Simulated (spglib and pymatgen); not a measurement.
# BPd5 structure problem

```cif
data_B4Pd20
_chemical_formula_sum 'B4 Pd20'
_space_group_name_H-M_alt 'P21/c'
_space_group_IT_number 14
_space_group_name_Hall '-P 2ybc'
_cell_length_a 6.35452
_cell_length_b 8.17395
_cell_length_c 9.01111
_cell_angle_alpha 90.000
_cell_angle_beta 134.530
_cell_angle_gamma 90.000
loop_
_atom_site_label
_atom_site_type_symbol
_atom_site_symmetry_multiplicity
_atom_site_Wyckoff_symbol
_atom_site_fract_x
_atom_site_fract_y
_atom_site_fract_z
_atom_site_occupancy
B1 B 4 e 0.21482 0.13331 0.15926 1
Pd1 Pd 4 e 0.20111 0.38329 0.15080 1
Pd2 Pd 4 e 0.20304 0.87351 0.15141 1
Pd3 Pd 4 e 0.38673 0.62489 0.04000 1
Pd4 Pd 4 e 0.40770 0.12620 0.04842 1
Pd5 Pd 4 e 0.00151 0.62594 0.24601 1
```

**Question.** Compute the powder pattern for Cu Kα radiation (λ = 1.54184 Å).

**Answer.** Simulated powder pattern, Cu Kα, λ = 1.54184 Å (kinematic, ideal powder, no thermal factors, no anomalous dispersion; the 30 strongest lines at most, above 1 %, up to 2θ = 90°):

```json
[
 {"2θ (°)": "38.41", "d (Å)": "2.343", "I/Imax (%)": "100", "hkl": "(-1 2 3)"},
 {"2θ (°)": "38.47", "d (Å)": "2.340", "I/Imax (%)": "100", "hkl": "(-2 2 1)"},
 {"2θ (°)": "44.33", "d (Å)": "2.043", "I/Imax (%)": "34", "hkl": "(040)"},
 {"2θ (°)": "44.58", "d (Å)": "2.033", "I/Imax (%)": "34", "hkl": "(102)"},
 {"2θ (°)": "45.15", "d (Å)": "2.008", "I/Imax (%)": "33", "hkl": "(-3 0 4)"},
 {"2θ (°)": "64.68", "d (Å)": "1.441", "I/Imax (%)": "21", "hkl": "(142)"},
 {"2θ (°)": "65.12", "d (Å)": "1.432", "I/Imax (%)": "20", "hkl": "(-3 4 4)"},
 {"2θ (°)": "65.24", "d (Å)": "1.430", "I/Imax (%)": "10", "hkl": "(-2 0 6)"},
 {"2θ (°)": "65.40", "d (Å)": "1.427", "I/Imax (%)": "10.0", "hkl": "(-4 0 2)"},
 {"2θ (°)": "77.63", "d (Å)": "1.230", "I/Imax (%)": "11", "hkl": "(-1 6 3)+(-4 4 5)"},
 {"2θ (°)": "77.66", "d (Å)": "1.229", "I/Imax (%)": "11", "hkl": "(-2 6 1)"},
 {"2θ (°)": "77.95", "d (Å)": "1.226", "I/Imax (%)": "11", "hkl": "(025)"},
 {"2θ (°)": "78.06", "d (Å)": "1.224", "I/Imax (%)": "11", "hkl": "(321)"},
 {"2θ (°)": "78.77", "d (Å)": "1.215", "I/Imax (%)": "11", "hkl": "(-4 2 7)"},
 {"2θ (°)": "78.88", "d (Å)": "1.214", "I/Imax (%)": "11", "hkl": "(-5 2 5)"},
 {"2θ (°)": "82.29", "d (Å)": "1.172", "I/Imax (%)": "10", "hkl": "(-2 4 6)+(-5 1 3)"},
 {"2θ (°)": "82.43", "d (Å)": "1.170", "I/Imax (%)": "10", "hkl": "(-4 4 2)"}
]
```

The structure is the DFT-relaxed one (GGA, GGA+U or r2SCAN) of Materials Project entry mp-1190529. By spglib and pymatgen, symprec 0.01 Å.
